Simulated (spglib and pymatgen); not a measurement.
```yaml
crystal:
  lattice:
    - [0.00000, 3.39584, 3.39584]
    - [3.39584, 0.00000, 3.39584]
    - [3.39584, 3.39584, 0.00000]
  atoms:
    - { symbol: Nb, position: [0.00000, 0.00000, 0.00000] }
    - { symbol: Nb, position: [0.25000, 0.25000, 0.25000] }
    - { symbol: Co, position: [0.62500, 0.62500, 0.62500] }
    - { symbol: Co, position: [0.12500, 0.62500, 0.62500] }
    - { symbol: Co, position: [0.62500, 0.62500, 0.12500] }
    - { symbol: Co, position: [0.62500, 0.12500, 0.62500] }
```

Question: Compute the reciprocal basis b1, b2, b3 (a_i·b_j = 2π δ_ij).

Answer: rows in 1/Å:
```
-0.9251   0.9251   0.9251
 0.9251  -0.9251   0.9251
 0.9251   0.9251  -0.9251
```

Zone volume 3.167 Å⁻³.

Question: Reduce the Γ-centred 11×11×11 Monkhorst–Pack mesh by symmetry and time reversal: how many points are left?

Answer: 56 of 1331.

The structure is the DFT-relaxed one (GGA, GGA+U or r2SCAN) of Materials Project entry mp-670. Worked out with spglib and pymatgen to 0.01 Å.
